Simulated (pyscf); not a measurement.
PySCF, gas phase, ωB97X-D3(BJ)/def2-SVP geometries.

### Question
For H₃Si–O–AsH₂ (SMILES [SiH3]O[AsH2]) + H₂O (SMILES O) → HO–SiH₂–O–AsH₂ (SMILES O[SiH2]O[AsH2]) + H₂ (SMILES [H][H]), a four-centre exchange (singlet surface; H–Si, H–O broken, O–Si, H–H formed), PBE/def2-TZVP gives ΔE‡ = 28.0 kcal/mol and ΔE = -19.5 kcal/mol (zero: the separated reactants). In which direction and how far do r²SCAN/def2-TZVP, B3LYP-D3(BJ)/def2-TZVP, ωB97M-D3(BJ)/def2-TZVP move these?

### Answer
r²SCAN: ΔE‡ = 29.4 kcal/mol, ΔE = -22.6 kcal/mol; B3LYP-D3(BJ): ΔE‡ = 33.3 kcal/mol, ΔE = -21.1 kcal/mol; ωB97M-D3(BJ): ΔE‡ = 32.9 kcal/mol, ΔE = -20.7 kcal/mol. PBE's barrier lies under all of them, by 1.4 to 5.3 kcal/mol. Its reaction energy lies over all of them, by 1.2 to 3.0 kcal/mol. H₃Si–O–AsH₂ lies 10.7 kcal/mol over its isomer HO–SiH₂–AsH₂, and others may lie lower still (electronic energy, ωB97M-D3(BJ)). One saddle was located; it need not be the lowest between these sides. Elements up to Kr have no core potential and no relativistic terms here.
